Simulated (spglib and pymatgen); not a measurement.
Space group Fm-3m (No. 225); a = b = c = 8.665 Å, α = β = γ = 90.00°

```tsv
atom	site	symmetry	x	y	z
Rb	8c	-43m	0.2500	0.2500	0.2500
Na	4b	m-3m	0.5000	0.5000	0.5000
Ti	4a	m-3m	0.0000	0.0000	0.0000
F	24e	4m.m	0.0000	0.0000	0.2307
```

Compute the powder pattern for Cu Kα radiation (λ = 1.54184 Å).

Simulated powder pattern, Cu Kα, λ = 1.54184 Å (kinematic, ideal powder, no thermal factors, no anomalous dispersion; the 30 strongest lines at most, above 1 %, up to 2θ = 90°):

| 2θ (°) | d (Å) | I/Imax (%) | hkl |
|---|---|---|---|
| 17.73 | 5.003 | 8.4 | (111) |
| 20.50 | 4.333 | 8.7 | (200) |
| 29.15 | 3.064 | 100 | (220) |
| 34.32 | 2.613 | 1.0 | (311) |
| 35.90 | 2.501 | 42 | (222) |
| 41.69 | 2.166 | 54 | (400) |
| 46.89 | 1.938 | 5.8 | (420) |
| 51.68 | 1.769 | 38 | (422) |
| 55.07 | 1.668 | 1.9 | (511)+(333) |
| 60.43 | 1.532 | 31 | (440) |
| 63.52 | 1.465 | 1.0 | (531) |
| 64.53 | 1.444 | 3.4 | (442)+(600) |
| 68.48 | 1.370 | 18 | (620) |
| 72.33 | 1.306 | 12 | (622) |
| 76.10 | 1.251 | 9.5 | (444) |
| 79.81 | 1.202 | 1.5 | (640) |
| 83.48 | 1.158 | 21 | (642) |

Coordinates from mp-15626 of the Materials Project (computed, not measured). Worked out with spglib and pymatgen to 0.01 Å.
